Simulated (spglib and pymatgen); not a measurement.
Space group Pnma (No. 62); a = 13.3686 Å, b = 9.1049 Å, c = 8.4366 Å, α = 90.00°, β = 90.00°, γ = 90.00°

| atom | site | symmetry | x | y | z |
|---|---|---|---|---|---|
| K | 8d | 1 | 0.1725 | 0.0034 | 0.9462 |
| Sm | 4c | .m. | 0.0057 | 0.2500 | 0.4218 |
| Br | 4c | .m. | 0.1797 | 0.2500 | 0.6275 |
| Br | 8d | 1 | 0.0772 | 0.5445 | 0.3333 |
| Br | 4c | .m. | 0.0088 | 0.2500 | 0.0736 |
| Br | 4c | .m. | 0.2951 | 0.2500 | 0.1626 |

Task: Which lines does a powder of this crystal give with Mo Kα radiation (λ = 0.71073 Å)?

Result: Simulated powder pattern, Mo Kα, λ = 0.71073 Å (kinematic, ideal powder, no thermal factors, no anomalous dispersion; the 30 strongest lines at most, above 1 %, up to 2θ = 45°):

```json
[
 {"2θ (°)": "5.71", "d (Å)": "7.135", "I/Imax (%)": "98", "hkl": "(101)"},
 {"2θ (°)": "6.10", "d (Å)": "6.684", "I/Imax (%)": "60", "hkl": "(200)"},
 {"2θ (°)": "6.58", "d (Å)": "6.188", "I/Imax (%)": "27", "hkl": "(011)"},
 {"2θ (°)": "8.95", "d (Å)": "4.552", "I/Imax (%)": "32", "hkl": "(020)"},
 {"2θ (°)": "8.98", "d (Å)": "4.541", "I/Imax (%)": "17", "hkl": "(211)"},
 {"2θ (°)": "11.87", "d (Å)": "3.436", "I/Imax (%)": "53", "hkl": "(221)"},
 {"2θ (°)": "13.13", "d (Å)": "3.107", "I/Imax (%)": "79", "hkl": "(401)"},
 {"2θ (°)": "13.32", "d (Å)": "3.063", "I/Imax (%)": "37", "hkl": "(302)"},
 {"2θ (°)": "13.54", "d (Å)": "3.014", "I/Imax (%)": "100", "hkl": "(122)"},
 {"2θ (°)": "13.70", "d (Å)": "2.979", "I/Imax (%)": "21", "hkl": "(321)"},
 {"2θ (°)": "13.88", "d (Å)": "2.941", "I/Imax (%)": "40", "hkl": "(411)"},
 {"2θ (°)": "14.30", "d (Å)": "2.856", "I/Imax (%)": "37", "hkl": "(031)"},
 {"2θ (°)": "14.54", "d (Å)": "2.808", "I/Imax (%)": "80", "hkl": "(222)"},
 {"2θ (°)": "14.84", "d (Å)": "2.752", "I/Imax (%)": "30", "hkl": "(103)"},
 {"2θ (°)": "15.16", "d (Å)": "2.694", "I/Imax (%)": "66", "hkl": "(420)"},
 {"2θ (°)": "15.20", "d (Å)": "2.687", "I/Imax (%)": "20", "hkl": "(013)"},
 {"2θ (°)": "15.55", "d (Å)": "2.626", "I/Imax (%)": "24", "hkl": "(231)"},
 {"2θ (°)": "16.39", "d (Å)": "2.493", "I/Imax (%)": "68", "hkl": "(213)"},
 {"2θ (°)": "16.87", "d (Å)": "2.423", "I/Imax (%)": "17", "hkl": "(132)"},
 {"2θ (°)": "17.96", "d (Å)": "2.276", "I/Imax (%)": "59", "hkl": "(040)"},
 {"2θ (°)": "18.39", "d (Å)": "2.224", "I/Imax (%)": "46", "hkl": "(521)"},
 {"2θ (°)": "19.54", "d (Å)": "2.094", "I/Imax (%)": "36", "hkl": "(413)"},
 {"2θ (°)": "20.46", "d (Å)": "2.001", "I/Imax (%)": "37", "hkl": "(620)"},
 {"2θ (°)": "20.77", "d (Å)": "1.971", "I/Imax (%)": "36", "hkl": "(233)+(341)"},
 {"2θ (°)": "20.78", "d (Å)": "1.970", "I/Imax (%)": "18", "hkl": "(602)"},
 {"2θ (°)": "22.32", "d (Å)": "1.836", "I/Imax (%)": "21", "hkl": "(441)"},
 {"2θ (°)": "22.99", "d (Å)": "1.783", "I/Imax (%)": "17", "hkl": "(523)"},
 {"2θ (°)": "23.36", "d (Å)": "1.755", "I/Imax (%)": "22", "hkl": "(433)"},
 {"2θ (°)": "26.69", "d (Å)": "1.540", "I/Imax (%)": "17", "hkl": "(225)"},
 {"2θ (°)": "31.30", "d (Å)": "1.317", "I/Imax (%)": "24", "hkl": "(226)"}
]
```

Structure: Materials Project mp-1211730, relaxed with DFT. By spglib and pymatgen, symprec 0.01 Å.
